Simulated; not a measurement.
# Stack of 1T-PtSTe under honeycomb ZnS, unshifted in a perpendicular field

Wanted: the out-of-plane response of the stack of 1T-PtSTe under honeycomb ZnS, unshifted. A positive field points along +c.

Program: an electronic-structure code. Level of theory: plane-wave DFT, PBEsol-D3(BJ), built-in PAW, in the first sound run; inputs show where later runs differ. Results are calculated unless marked as measured.

This is a report of a sequence of runs, with most program output left out.

**1. The structure**

The cell holds 5 atoms: 1 Te, 1 Pt, 2 S and 1 Zn. Cell: a = 3.843 Å, b = 3.842 Å, c = 41.638 Å, α = 90.0°, β = 90.0°, γ = 120.0°. Regions: layer 1: 1T-PtSTe, 3 atoms (1 Te, 1 Pt and 1 S); layer 2: honeycomb ZnS, 2 atoms (1 S and 1 Zn). Vacuum lies along c.

**2. Relaxing the slab**

The starting cell is a guess, so the in-plane lattice and the atoms are relaxed first, with the slab cut off from its images along the normal.

The input, input.yaml:

```yaml
crystal:
  lattice:
    - [3.8425, 0.0, 0.0]
    - [-1.92125, 3.327702614, 0.0]
    - [0.0, 0.0, 41.638276558]
  atoms:
    - { symbol: Te, position: [0.6666666667, 0.3333333333, 0.4358970039] }
    - { symbol: Pt, position: [0.0, 0.0, 0.4705730157] }
    - { symbol: S, position: [0.3333333333, 0.6666666667, 0.4920539046] }
    - { symbol: S, position: [0.6666666667, 0.3333333333, 0.5641029961] }
    - { symbol: Zn, position: [0.3333333333, 0.6666666667, 0.5641029961] }
  periodic: [true, true, false]
kpoints:
  mp_grid: { grid: [12, 12, 1] }
hamiltonian:
  xc: pbesol
  dispersion: d3bj
scf:
  occupations: { method: fermi_dirac, width: 0.05 }
  convergence: { dr2_threshold: 1.0e-09 }
relax:
  f_tol: 0.004
  max_steps: 90
  cell: {}
output:
  write_potential: true
  write_density: true
  volumetric_format: npy
```

Run with:

```
> dft run input.yaml --threads 4 --pin off --max-ram 6144MiB --backend cpu --events-out ev --progress --plain --runs-dir out
```

The job ended after 1.9 min (4 threads of Arm Neoverse V1, shared host; peak memory 1 GiB).

Step by step:

```
step  energy less that of the first step (eV)  largest force component (eV/Å)  volume (Å³)
   1                                   0.0000                          2.0054       532.42
   2                                  -0.2762                          0.5334       524.25
   3                                  -0.3124                          0.2928       520.60
   4                                  -0.3816                          0.1147       516.61
   5                                  -0.3809                          0.2471       510.74
   6                                  -0.3902                          0.0566       510.30
   7                                  -0.3906                          0.0380       509.54
   8                                  -0.3910                          0.0014       509.60
  9*                                  -0.3898                          0.0015       509.60
```

Relaxation steps marked * repeat the geometry before them on a plane-wave basis chosen anew for their cell, so energy and pressure can jump there. Relaxation step 5 was tried and not accepted.

Forces are held to the 6 operations that the run works with; a distortion that breaks them can't arise in this run.

```
cell as run  before  after  change
      a (Å)   3.843  3.759  -2.2 %
      b (Å)   3.842  3.759  -2.2 %
```

The atoms that moved most (Å, along periodic axes as changes of fractional coordinates times the final cell, across vacuum about the mean position):

```
atom     dx     dy      dz  length
 Zn5  0.000  0.000  -0.346   0.346
  S3  0.000  0.000   0.226   0.226
  S4  0.000  0.000   0.162   0.162
 Te1  0.000  0.000  -0.027   0.027
 Pt2  0.000  0.000  -0.015   0.015
```

Numbers from this step:

```
energy at zero smearing : -24339.4162 eV
```

The lattice constant a goes from 3.843 to 3.759 Å.

**3. Single point, field 0, start network**

A sawtooth potential applies the field, turning back in the middle of the vacuum. With the dipole correction the typed value is the field outside the slab. The induced dipole is small, so the SCF threshold is tight.

The cell differs from the one that the last finished run ended in (c 41.638 → 23.527 Å).

The input, input.yaml:

```yaml
crystal:
  lattice:
    - [3.7592816916, 0.0, 0.0]
    - [-1.8796408458, 3.2556334449, 0.0]
    - [0.0, 0.0, 23.5266001039]
  atoms:
    - { symbol: Te, position: [0.6666666667, 0.3333333333, 0.3825457125] }
    - { symbol: Pt, position: [0.0, 0.0, 0.4444174931] }
    - { symbol: S, position: [0.3333333333, 0.6666666667, 0.4926702657] }
    - { symbol: S, position: [0.6666666667, 0.3333333333, 0.6174542875] }
    - { symbol: Zn, position: [0.3333333333, 0.6666666667, 0.5958736996] }
kpoints:
  mp_grid: { grid: [12, 12, 1] }
  band_path:
    path: [[0, 0, 0], [0.5, 0, 0], [0.33333333, 0.33333333, 0], [0, 0, 0]]
    npoints: 16
hamiltonian:
  xc: pbesol
  dispersion: d3bj
scf:
  occupations: { method: fermi_dirac, width: 0.02585 }
  convergence: { dr2_threshold: 1.0e-10 }
efield:
  axis: 3
  dipole_correction: true
  ramp_position: 0.97
  ramp_width: 0.06
  amplitude: 0
output:
  dos: { projected: true, e_range: [-6, 5] }
  bader: true
  write_potential: true
  write_density: true
  volumetric_format: npy
  elf: true
```

Run time: 26 s. Hardware: 4 threads; peak memory 0.78 GiB; 1.7 min of CPU time.

Numbers from this step:

```
energy at zero smearing        : -24339.4187 eV
work function, upper face      : 6.469 eV
work function, lower face      : 4.101 eV
dipole along the normal        : -0.1602 e·Å
step between the vacuum levels : 2.368 eV
```

Running mean over a fixed 2.8 Å (it still follows the layers) of the planar mean; the ramp of the sawtooth is left out. The electron's electrostatic potential energy less the Fermi level by z:

```
z (Å)  electron's electrostatic potential energy less the Fermi level (eV)
  3.0                                                                 4.10
  3.5                                                                 4.10
  4.0                                                                 4.10
  4.5                                                                 4.10
  5.0                                                                 4.09
  5.5                                                                 4.08
  6.0                                                                 4.01
  6.5                                                                 3.73
  7.0                                                                 2.77
  7.5                                                                 1.65
  8.0                                                                0.657
  8.5                                                                -1.32
  9.0                                                                -4.04
  9.5                                                                -6.54
 10.0                                                                -7.74
 10.5                                                                -8.54
 11.0                                                                -8.10
 11.5                                                                -5.85
 12.0                                                                -3.18
 12.5                                                                -1.81
 13.0                                                                -2.28
 13.5                                                                -2.87
 14.0                                                                -3.08
 14.5                                                                -2.81
 15.0                                                                -1.73
 15.5                                                                0.699
 16.0                                                                 3.65
 16.5                                                                 5.62
 17.0                                                                 6.29
 17.5                                                                 6.43
 18.0                                                                 6.46
 18.5                                                                 6.47
 19.0                                                                 6.47
 19.5                                                                 6.47
 20.0                                                                 6.47
 20.5                                                                 6.47
```

The density of states has structure finer than the step of the table below, so its rows give means over 0.25 eV, whole bins alone (the curve runs from -6 to 1.99 eV). Peaks (eV: height): -5.970: 20.3, -5.920: 26.2, -5.860: 18.2, -5.700: 18.8, -5.450: 16.7, -0.620: 15.0, 0.590: 16.3.

The density of states by energy, zero at the Fermi level; means over each step:

```
energy (eV)  density of states (states/eV a cell)
      -5.75                                  10.4
      -5.50                                  7.93
      -5.25                                  1.89
      -5.00                                  4.46
      -4.75                                  2.74
      -4.50                                  2.07
      -4.25                                  3.68
      -4.00                                  1.75
      -3.75                                  4.90
      -3.50                                  4.24
      -3.25                                  4.73
      -3.00                                  2.67
      -2.75                                  4.14
      -2.50                                  3.86
      -2.25                                  3.99
      -2.00                                  3.59
      -1.75                                  4.87
      -1.50                                  3.76
      -1.25                                  2.46
      -1.00                                  1.39
      -0.75                                  3.53
      -0.50                                  4.91
      -0.25                                  1.69
       0.00                                  1.09
       0.25                                 0.702
       0.50                                  3.73
       0.75                                  2.02
       1.00                                  1.83
       1.25                                  2.79
       1.50                                  4.10
       1.75                                 0.939
```

Projected DOS per atom over height of the atomic layer and energy from the Fermi level. Layers: Te Pt S Zn S from below.

Values in states/eV, 22 rows by 5 columns, each cell a mean:
```
0.3 0.2 0.1 0.0 0.0
1.6 1.0 1.0 0.0 0.1
0.8 0.6 0.5 0.0 0.1
1.0 0.8 0.8 0.0 0.2
0.4 0.3 0.3 0.0 0.1
0.2 0.1 0.2 0.1 0.5
0.3 0.1 0.4 0.1 1.3
0.4 0.2 0.3 0.2 2.9
0.3 0.1 0.4 0.1 0.8
0.6 0.3 0.7 0.2 1.6
0.9 1.0 1.1 0.2 1.4
0.8 1.0 0.8 0.1 0.8
1.3 1.1 0.9 0.2 0.9
0.7 1.0 0.5 0.2 0.5
0.7 2.9 0.4 0.2 0.6
0.3 2.7 0.5 0.5 0.8
0.2 1.5 0.2 0.1 0.2
0.3 1.9 0.3 0.1 0.1
0.6 1.3 0.4 0.2 0.1
0.8 1.4 0.6 0.7 0.3
0.7 1.4 0.9 2.4 0.3
0.8 2.5 1.0 9.6 0.3
```
Columns: height of the atomic layer (Å) from 9 to 14.5 (not evenly spaced); rows upwards: energy from the Fermi level (eV) from -5.96 to 1.96.

Electronic bands along the path, in eV, zero at the Fermi level:

```
  point  band 26  band 27  band 28  band 29  band 30  band 31  band 32  band 33
      Γ    -1.00    -0.38     0.06     0.06     2.13     2.13     3.13     3.39
halfway    -1.68    -1.50    -0.74    -0.61     0.50     1.61     4.12     4.37
      M    -2.91    -2.63    -1.47    -0.56     1.19     1.71     3.18     4.31
halfway    -2.70    -2.22    -1.96    -0.59     0.48     1.42     3.85     5.22
      K    -2.63    -2.35    -1.95    -0.66    -0.13     1.47     4.29     5.27
halfway    -1.82    -1.67    -1.33    -0.42     0.60     0.96     4.64     4.88
      Γ    -1.00    -0.38     0.06     0.06     2.13     2.13     3.13     3.39
```

ELF in the ca plane at fractional y = 0.333, with atoms of Te and S within 0.2 Å of it. It is the smooth field of the valence electrons, not physical close to the nuclei.

Values, 6 rows by 16 columns, each cell a mean:
```
0.00 0.09 0.54 0.66 0.44 0.37 0.19 0.12 0.31 0.76 0.78 0.42 0.05 0.00 0.00 0.00
0.01 0.19 0.74 0.52 0.10 0.34 0.05 0.02 0.51 0.50 0.75 0.65 0.12 0.00 0.00 0.00
0.01 0.17 0.71 0.57 0.18 0.35 0.07 0.04 0.47 0.63 0.79 0.61 0.11 0.00 0.00 0.00
0.00 0.05 0.40 0.62 0.49 0.35 0.29 0.22 0.24 0.64 0.66 0.29 0.03 0.00 0.00 0.00
0.00 0.01 0.05 0.17 0.29 0.29 0.49 0.50 0.15 0.22 0.17 0.03 0.00 0.00 0.00 0.00
0.00 0.01 0.11 0.31 0.38 0.29 0.45 0.44 0.15 0.29 0.28 0.07 0.00 0.00 0.00 0.00
```
Columns run along c (16.0 Å, from fractional 0.20 to 0.88 of the cell), rows up along a (3.8 Å). Atoms in or near the plane, at fractional coordinates: Te at (0.38, 0.67), S at (0.62, 0.67).

Electrostatic potential energy in the ca plane at fractional y = 0.333, with atoms of Te and S within 0.2 Å of it. With pseudopotentials it is smooth inside the atoms' cores, unlike the true potential.

Ten even steps from '0' (-22 eV) to '9' (6 eV), each cell a mean:
```
99999999999999999863124678888999987557999999
99999999999999998623651578899999972002799999
99999999999999998528993278999999840000599999
99999999999999998528994278999999840000599999
99999999999999998624761478899999961002799999
99999999999999998852114678888999986447899999
99999999999999999887667777778899887788999999
99999999999999999988887655667888877789999999
99999999999999999988887655667888877789999999
99999999999999999887777766778899887789999999
```
Columns run along c (16.0 Å, from fractional 0.07 to 0.75 of the cell; values clipped at the 3rd and 97th percentile), rows up along a (3.8 Å). Atoms in or near the plane, at fractional coordinates: Te at (0.38, 0.67), S at (0.62, 0.67).

Valence density in the ca plane at fractional y = 0.333, with atoms of Te and S within 0.2 Å of it. It is the smooth field of the valence electrons, not physical close to the nuclei.

Values in units of 1e0 e/Å³, 6 rows by 16 columns, each cell a mean:
```
0.0 0.0 0.0 0.0 0.0 0.0 0.3 1.3 0.4 0.2 0.1 0.1 0.6 0.6 0.1 0.0
0.0 0.0 0.0 0.0 0.0 0.0 0.9 9.8 1.1 0.1 0.0 0.1 0.8 0.8 0.2 0.0
0.0 0.0 0.0 0.0 0.0 0.0 0.7 6.7 0.8 0.1 0.0 0.1 0.8 0.9 0.1 0.0
0.0 0.0 0.0 0.0 0.0 0.0 0.2 0.6 0.4 0.2 0.1 0.1 0.4 0.4 0.0 0.0
0.0 0.0 0.0 0.0 0.0 0.0 0.0 0.2 0.4 0.5 0.3 0.1 0.2 0.1 0.0 0.0
0.0 0.0 0.0 0.0 0.0 0.0 0.1 0.2 0.4 0.5 0.2 0.1 0.2 0.1 0.0 0.0
```
Columns run along c (16.0 Å, from fractional 0.07 to 0.75 of the cell), rows up along a (3.8 Å). Atoms in or near the plane, at fractional coordinates: Te at (0.38, 0.67), S at (0.62, 0.67).

The work function of the upper face is 6.47 eV.

**4. Atoms held, field 0.03 V/Å**

Changes to input.yaml since step 3:

```diff
@@ -27,6 +27,4 @@
   ramp_width: 0.06
-  amplitude: 0
+  amplitude: 0.03
 output:
-  dos: { projected: true, e_range: [-6, 5] }
-  bader: true
   write_potential: true
@@ -34,2 +32 @@
   volumetric_format: npy
-  elf: true
```

Elapsed: 16 s, on 4 threads; peak memory 0.7 GiB.

The dipole is -0.144 e·Å, 0.0161 e·Å from its value without field.

**5. Single point, field -0.03 V/Å**

Changes to input.yaml since step 4:

```diff
@@ -27,3 +27,3 @@
   ramp_width: 0.06
-  amplitude: 0.03
+  amplitude: -0.03
 output:
```

Run time: 15 s. Hardware: 4 threads; peak memory 0.7 GiB.

The dipole is -0.176 e·Å, -0.0161 e·Å from its value without field.

**6. Atoms held, field 0.15 V/Å**

Changes to input.yaml since step 5:

```diff
@@ -25,5 +25,5 @@
   dipole_correction: true
-  ramp_position: 0.97
-  ramp_width: 0.06
-  amplitude: -0.03
+  ramp_position: 0.9469
+  ramp_width: 0.0922
+  amplitude: 0.15
 output:
```

It took 16 s on 4 threads; peak memory 0.7 GiB.

The dipole is -0.0794 e·Å, 0.0808 e·Å from its value without field.

**7. Single point, field 0.25 V/Å**

Changes to input.yaml since step 6:

```diff
@@ -27,3 +27,3 @@
   ramp_width: 0.0922
-  amplitude: 0.15
+  amplitude: 0.25
 output:
```

The job ended after 16 s (4 threads; peak memory 0.7 GiB; 61 s of CPU time).

The dipole is -0.0254 e·Å, 0.135 e·Å from its value without field.

**8. Atoms held, field -0.25 V/Å**

Changes to input.yaml since step 7:

```diff
@@ -27,4 +27,6 @@
   ramp_width: 0.0922
-  amplitude: 0.25
+  amplitude: -0.25
 output:
+  dos: { projected: true, e_range: [-6, 5] }
+  bader: true
   write_potential: true
@@ -32 +34,2 @@
   volumetric_format: npy
+  elf: true
```

It took 27 s on 4 threads; peak memory 0.77 GiB; 1.7 min of CPU time.

The dipole is -0.294 e·Å, -0.134 e·Å from its value without field.

**9. Response, atoms held**

This step: plane-wave DFT, PBEsol-D3(BJ), built-in PAW; response to a field along the normal, atoms held.

The dipoles give the slope, and the difference of two potentials shows where the field is screened.

This step gave:

* equivalent conductor thickness p/(ε₀AE): 7.946 Å
* distance between the outer atoms: 5.527 Å

Table of dipole of the cell by applied field:

```
applied field (V/Å)  dipole of the cell (e·Å)
             -0.250                    -0.294
             -0.030                    -0.176
              0.000                    -0.160
              0.030                    -0.144
              0.150                   -0.0794
              0.250                   -0.0254
```

Local field over the applied field, running mean. From the potentials at -0.03 and 0.03 V/Å; running mean over 2.5 Å. The local field over applied field by z:

```
z (Å)  local field over applied field
 4.12                           0.998
 4.56                           0.995
 5.00                           0.989
 5.29                           0.981
 5.73                           0.957
 6.18                           0.907
 6.62                           0.819
 7.06                           0.691
 7.35                           0.592
 7.79                           0.437
 8.23                           0.284
 8.68                           0.155
 9.12                          0.0651
 9.56                          0.0210
 9.85                         0.00682
10.29                        -0.00156
10.73                         0.00280
11.18                          0.0136
11.62                          0.0253
11.91                          0.0289
12.35                          0.0271
12.79                          0.0245
13.23                          0.0288
13.67                          0.0374
13.97                          0.0545
14.41                           0.122
14.85                           0.243
15.29                           0.396
15.73                           0.554
16.17                           0.711
16.47                           0.804
16.91                           0.905
17.35                           0.960
17.79                           0.984
18.23                           0.994
18.53                           0.997
18.97                           0.999
19.41                           1.000
```

Electrons, planar mean, per unit field. Induced electron density against z:

```
z (Å)  induced electron density (e/Å³ per V/Å)
  4.5                                   1.9e-5
  5.0                                   5.2e-5
  5.5                                   1.4e-4
  6.0                                   3.5e-4
  6.5                                   8.4e-4
  7.0                                  0.00183
  7.5                                  0.00304
  8.0                                  0.00283
  8.5                                  0.00116
  9.0                                   8.6e-4
  9.5                                   1.7e-4
 10.0                                  -7.6e-5
 10.5                                  -4.5e-4
 11.0                                   1.3e-4
 11.5                                  -1.6e-4
 12.0                                  -2.8e-4
 12.5                                  -9.3e-5
 13.0                                   4.6e-4
 13.5                                   3.6e-4
 14.0                                  -8.3e-4
 14.5                                  -3.3e-4
 15.0                                 -0.00228
 15.5                                 -0.00374
 16.0                                 -0.00246
 16.5                                 -0.00107
 17.0                                  -3.9e-4
 17.5                                  -1.3e-4
 18.0                                  -4.2e-5
 18.5                                  -1.3e-5
 19.0                                  -3.8e-6
```

By hand: between -0.03 and 0.03 V/Å the dipole changes by 0.03225 e·Å, a slope of 0.5375 e·Å²/V. A perfect conductor of thickness t has p = ε₀AEt, so t = 180.95 × 0.5375 / 12.239 = 7.95 Å (e/ε₀ = 180.95 V·Å, A in Å²).

The induced dipole is that of a conductor 7.95 Å thick.

(Part 1 of 2 ends here.)

[Logs are printed without paths, hosts, clocks, repeated set-up lines and the standing remarks that a program may print on its own settings, such as how far it seeks lower states.]

[Hosts, paths, dates, database ids (printed as entryN), source tags and the programs' standing remarks are cut or masked in the printed files.]

[Maps of the electrostatic potential energy from the program leave out the sawtooth potential of an applied field or a dipole correction, so their vacuum need not be flat; planar profiles and work functions include it.]

[The density of states shown here was stored with 400 of the rows of the run's finer table, so its peaks can read low, often by over a quarter, or be missed, and its means over a window can be off by a tenth or more.]
